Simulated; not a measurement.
Output of an unnamed-code run (abridged):

```
WARN dft: RAYON_NUM_THREADS=1 ignored (pool sized by the plan → 1); use --threads N
Pseudopotentials: kind: paw
Pseudopotential: Al, paw, valence charge 3
Pseudopotential: Sb, paw, valence charge 15
Crystal: 8 atoms, lattice volume = 543.019 Å³
Basis set: ecut = 420 eV, 10643 PW (Γ), exchange–correlation on 90×60×288 points (8 copies of the dense FFT grid, shifted against one another)
Bands: 44, of which v1, the nominal top of the filled ones, is band 36 counted from 1 (35 counted from 0)
Symmetry: 4 space group operations
Space group: Pmn21 (ITA 31), of the structure as read, at distance tolerance 8.2e-5 Å
k-points: 9 of 20 (time reversal used)
Initial density: superposition of atomic densities (neutral atoms: chi_scale 0, normalization atom)
Initial wavefunctions: pseudopotential atomic-orbital guess
Eigensolver: davidson
Functional: x = pbe(κ = 0.804, μ = 0.2195149727645171), c = pbe(β = 0.06672455060314922)
SCF iter   1: F=—  HF=-28087.537935 eV  |F-HF|=—  |Δ(HF+E_count)|=         —  Δρ=1.95e-2  dr2=4.33e0  ethr=3.10e-3  ⟨swp⟩=8.2  Hψ=1801  notcnv=0
all-band conjugate gradients solve this SCF's bands
preconditioner: auto → Resta (q_TF=auto, 1.948 Å⁻¹)
SCF iter   2: F=—  HF=-28086.709072 eV  |F-HF|=—  |Δ(HF+E_count)|=   8.29e-1  Δρ=9.76e-3  dr2=7.31e-1  ethr=3.10e-3  ⟨swp⟩=3.0  Hψ=616  notcnv=0  defer=23
SCF iter   3: F=—  HF=-28086.593135 eV  |F-HF|=—  |Δ(HF+E_count)|=   1.16e-1  Δρ=3.30e-3  dr2=1.95e-1  ethr=1.02e-3  ⟨swp⟩=3.0  Hψ=567  notcnv=0  defer=23
SCF iter   4: F=—  HF=-28086.574086 eV  |F-HF|=—  |Δ(HF+E_count)|=   1.90e-2  Δρ=1.04e-3  dr2=1.50e-2  ethr=2.71e-4  ⟨swp⟩=3.4  Hψ=591  notcnv=0  defer=20
SCF iter   5: F=—  HF=-28086.575641 eV  |F-HF|=—  |Δ(HF+E_count)|=   1.55e-3  Δρ=3.54e-4  dr2=9.12e-4  ethr=2.08e-5  ⟨swp⟩=3.0  Hψ=596  notcnv=0  defer=20
SCF iter   6: F=—  HF=-28086.576491 eV  |F-HF|=—  |Δ(HF+E_count)|=   8.50e-4  Δρ=1.04e-4  dr2=9.62e-5  ethr=1.27e-6  ⟨swp⟩=2.0  Hψ=572  notcnv=0  defer=20
SCF iter   7: F=—  HF=-28086.576617 eV  |F-HF|=—  |Δ(HF+E_count)|=   1.25e-4  Δρ=2.67e-5  dr2=6.56e-6  ethr=1.34e-7  ⟨swp⟩=2.0  Hψ=541  notcnv=0  defer=20
SCF iter   8: F=—  HF=-28086.576619 eV  |F-HF|=—  |Δ(HF+E_count)|=   2.58e-6  Δρ=7.36e-6  dr2=4.24e-7  ethr=9.12e-9  ⟨swp⟩=2.1  Hψ=700  notcnv=0  defer=20
SCF iter   9: F=-28086.576619 eV  HF=-28086.576619 eV  |F-HF|=7.87e-9  |Δ(HF+E_count)|=   3.49e-7  Δρ=1.71e-6  dr2=2.84e-8  ethr=1.39e-10  ⟨swp⟩=16.1  Hψ=1995  notcnv=0
SCF 1 converged in 9 iterations: F = -28086.576619 eV  dr2 = 2.84e-8
SCF converged after 9 iterations
Free energy (F): -28086.576619 eV
Harris-Foulkes:  -28086.576619 eV  (|F-HF|=7.87e-9)
Internal energy: -28086.576619 eV  (E = F + TS)
E sigma→0 (E₀):  -28086.576619 eV
Fermi energy:    0.322084 eV
--- Per-component energies (eV) ---
  E_band       = -1247.012623
  E_kinetic    = 737.169003
  E_local      = -28564.120437  (includes V_loc(G=0)·N_el)
  E_nonlocal   = 1606.466365
  E_hartree    = 13451.576590
  E_xc         = -537.452847
  E_vxc        = -468.538704  (∫ρ·V_xc dr)
  E_paw        = -20063.059281  (= ΣΔE_a)
  E_vpaw       = -1461.129190  (= ΣTr[D̂ρ^β])
  E_aug_tail   = 0.000536  (compensation charges beyond the density's cutoff)
  E_ewald      = 5282.843453
  E_smearing   = -0.000000  (= −TS)
  E_closure    = 0.000000  (closes the sum)
  Σ components = -28086.576619   (vs F -28086.576619, Δ=0.00e0)
--- Forces (eV/Å), atoms counted from 1 ---
  atom   1  Al     0.07900816    -0.00000000    -0.02527990
  atom   2  Al    -0.57498677     0.00000000     0.86929144
  atom   3  Al    -0.57498677     0.00000000    -0.86929144
  atom   4  Al     0.07900816    -0.00000000     0.02527990
  atom   5  Sb     0.03621745    -0.00000000    -1.09007120
  atom   6  Sb     0.45975329    -0.00000000    -0.49973559
  atom   7  Sb     0.45975329    -0.00000000     0.49973559
  atom   8  Sb     0.03621745    -0.00000000     1.09007120
  max |Σ_I F_I| component: 1.57e-5 eV/Å
--- Stress (GPa, compression-positive) ---
        0.426306      -0.000000      -0.000000
       -0.000000       0.661131      -0.000000
       -0.000000      -0.000000       0.758148
  P = ⅓ Tr σ = 0.6152 GPa (6.152 kbar)
  The stress holds the Pulay correction. Without it, at fixed plane waves, as pw.x and ABINIT print it: P = 0.6086 GPa
--- Band table (eV; the first three rows and the last of 9) ---
  k-point 0: bands = ["-28.2042", "-28.2012", "-28.1970", "-28.1955", "-28.1815", "-28.1797", "-28.1739", "-28.1738", "-28.1662", "-28.1653", "-27.7876", "-27.7876", "-27.7748", "-27.7748", "-27.7033", "-27.7033", "-27.6864", "-27.6864", "-27.6707", [...]
  k-point 1: bands = ["-28.2035", "-28.2010", "-28.1963", "-28.1952", "-28.1817", "-28.1802", "-28.1744", "-28.1743", "-28.1653", "-28.1645", "-27.7865", "-27.7865", "-27.7753", "-27.7753", "-27.7032", "-27.7032", "-27.6868", "-27.6868", "-27.6700", [...]
  k-point 2: bands = ["-28.2023", "-28.2013", "-28.1951", "-28.1948", "-28.1818", "-28.1813", "-28.1751", "-28.1750", "-28.1635", "-28.1632", "-27.7847", "-27.7847", "-27.7760", "-27.7760", "-27.7031", "-27.7031", "-27.6874", "-27.6874", "-27.6688", [...]
  k-point 8: bands = ["-28.2016", "-28.2016", "-28.1949", "-28.1949", "-28.1817", "-28.1817", "-28.1750", "-28.1750", "-28.1634", "-28.1634", "-27.7847", "-27.7847", "-27.7760", "-27.7760", "-27.7031", "-27.7031", "-27.6874", "-27.6874", "-27.6688", [...]
```

The structure:

```
CELL_PARAMETERS angstrom
      6.12158     0.00000     0.00000
      0.00000     4.32861     0.00000
      0.00000     0.00000    20.49289
ATOMIC_POSITIONS crystal
  Al 0.00000 0.25000 0.44719
  Al 0.50000 0.75000 0.34158
  Al 0.00000 0.25000 0.65842
  Al 0.50000 0.75000 0.55281
  Sb 0.25000 0.25000 0.34158
  Sb 0.75000 0.75000 0.44719
  Sb 0.25000 0.25000 0.55281
  Sb 0.75000 0.75000 0.65842
```

Q: What input produced this log?

A: Other spellings and defaults could give the same log, and not every line can be read from it. The input that was run (DFT, PBE, plane waves, PAW files):

Input for the unnamed code:
```yaml
crystal:
  lattice:
    - [6.12158000, 0.00000000, 0.00000000]
    - [0.00000000, 4.32861100, 0.00000000]
    - [0.00000000, 0.00000000, 20.49289400]
  atoms:
    - { symbol: Al, position: [0.00000000, 0.25000000, 0.44719400] }
    - { symbol: Al, position: [0.50000000, 0.75000000, 0.34158200] }
    - { symbol: Al, position: [0.00000000, 0.25000000, 0.65841800] }
    - { symbol: Al, position: [0.50000000, 0.75000000, 0.55280600] }
    - { symbol: Sb, position: [0.25000000, 0.25000000, 0.34158200] }
    - { symbol: Sb, position: [0.75000000, 0.75000000, 0.44719400] }
    - { symbol: Sb, position: [0.25000000, 0.25000000, 0.55280600] }
    - { symbol: Sb, position: [0.75000000, 0.75000000, 0.65841800] }
basis:
  ecutwfc: 420.0 eV
kpoints:
  mp_grid:
    grid: [4, 5, 1]
hamiltonian:
  xc: pbe
  pseudopotentials:
    paw: { folder: ./paw }
    kind: paw
scf:
  occupations:
    method: fermi_dirac
    width: 0.01 eV
output:
  forces: true
  eigenvalues: true
  stress: true
```

The starting cell has typed, rounded lattice constants, without a prior relaxation at this level. The slab is cut from that crystal, and its faces are unrelaxed. Its lattice was rescaled by up to half a per cent. Spin-orbit coupling is off. Forces in this geometry exceed 1 eV/Å.

The unnamed code is a program for electronic structure.
